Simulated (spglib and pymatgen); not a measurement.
Simulated powder pattern, Co Kα, λ = 1.79026 Å (kinematic, ideal powder, no thermal factors, no anomalous dispersion; the 14 strongest lines at most, above 1 %, up to 2θ = 90°):

| 2θ (°) | I/Imax (%) |
|---|---|
| 35.76 | 100 |
| 36.38 | 14 |
| 39.20 | 68 |
| 44.44 | 78 |
| 51.04 | 55 |
| 55.85 | 31 |
| 58.73 | 39 |
| 61.90 | 98 |
| 73.59 | 10 |
| 75.76 | 12 |
| 79.33 | 16 |
| 84.27 | 13 |
| 87.48 | 22 |
| 88.14 | 53 |

**Question.** Which structure gives this pattern?
A. Er2B4C, Immm (No. 71), a = 3.2485 Å, b = 6.5620 Å, c = 7.4025 Å, α = β = γ = 90.00°
B. Al3BC, P6₃/mmc (No. 194), a = b = 3.4812 Å, c = 11.4684 Å, α = β = 90.00°, γ = 120.00°
C. Sc2BC2, I4/mmm (No. 139), a = b = 3.3402 Å, c = 10.6694 Å, α = β = γ = 90.00°
D. Ce3AlC, Pm-3m (No. 221), a = b = c = 4.9873 Å, α = β = γ = 90.00°

**Answer.** B, Al3BC, P6₃/mmc (No. 194), a = b = 3.4812 Å, c = 11.4684 Å, α = β = 90.00°, γ = 120.00°

Other candidates: Ce3AlC, DFT-relaxed, Materials Project mp-10036; Er2B4C, DFT-relaxed, Materials Project mp-1025246; Sc2BC2, DFT-relaxed, Materials Project mp-10343.

Structure: Materials Project mp-1228446, relaxed with DFT. Analysis: spglib and pymatgen, 0.01 Å.
